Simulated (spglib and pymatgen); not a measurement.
Y$_{5}$Ga$_{3}$: hexagonal, a = 8.6257 Å, b = 8.6257 Å, c = 6.5915 Å, α = 90.00°, β = 90.00°, γ = 120.00°.

Task: Compute d for (1 0 -1) and (3 -2 1) and their interplanar angle.

Result: d(1 0 -1) = 4.942 Å, d(3 -2 1) = 2.595 Å, angle between normals 80.5°; both lie in the zone [-1 -2 -1].

Task: Give the spacings of the planes (2 -1 -1) and (211) and the angle between them.

Result: d(2 -1 -1) = 3.609 Å, d(211) = 2.595 Å, angle between normals 73.3°; both lie in the zone [0 -1 1].

Task: Give the spacings of the planes (3 -1 -2) and (-1 3 1) and the angle between them.

Result: d(3 -1 -2) = 2.144 Å, d(-1 3 1) = 2.595 Å, angle between normals 110.8°; both lie in the zone [5 -1 8].

Structure: Materials Project mp-510521, relaxed with DFT. Worked out with spglib and pymatgen to 0.01 Å.
